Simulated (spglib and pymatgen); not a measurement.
## Li$_{2}$CoO$_{2}$F structure problem

An unreduced description of a crystal follows.

```yaml
crystal:
  lattice:
    - [-1.41602, 2.45261, 0.00000]
    - [4.24805, -2.45261, 14.10922]
    - [4.24805, -2.45261, 0.00000]
  atoms:
    - { symbol: Co, position: [0.26414, 0.22975, 0.60585] }
    - { symbol: Co, position: [0.26414, 0.89595, 0.27298] }
    - { symbol: F, position: [0.26414, 0.47971, 0.35589] }
    - { symbol: F, position: [0.26414, 0.64599, 0.52294] }
    - { symbol: Li, position: [0.26414, 0.39665, 0.77228] }
    - { symbol: Li, position: [0.26414, 0.56285, 0.93942] }
    - { symbol: Li, position: [0.26414, 0.06285, 0.43942] }
    - { symbol: Li, position: [0.26414, 0.72905, 0.10655] }
    - { symbol: O, position: [0.26414, 0.82285, 0.67942] }
    - { symbol: O, position: [0.26414, 0.30285, 0.19942] }
    - { symbol: O, position: [0.26414, 0.15669, 0.01224] }
    - { symbol: O, position: [0.26414, 0.96901, 0.86659] }
```

**Question.** Find the space group, the conventional cell and the occupied Wyckoff positions.

**Answer.** Trigonal, point group -3m, Pearson symbol hP12; the primitive cell holds 12 atoms. Sites, in one of the equivalent choices of origin:

Space group P-3m1 (No. 164); a = 2.832 Å, b = 2.832 Å, c = 14.109 Å, α = 90.00°, β = 90.00°, γ = 120.00°

```csv
atom,site,symmetry,x,y,z
Li,2d,3m.,0.6667,0.3333,0.3338
Li,1a,-3m.,0.0000,0.0000,0.0000
Li,1b,-3m.,0.0000,0.0000,0.5000
Co,2d,3m.,0.3333,0.6667,0.1669
O,2d,3m.,0.6667,0.3333,0.0938
O,2c,3m.,0.0000,0.0000,0.2400
F,2d,3m.,0.3333,0.6667,0.4169
```

Coordinates from mp-764063 of the Materials Project (computed, not measured). Analysis: spglib and pymatgen, 0.01 Å.
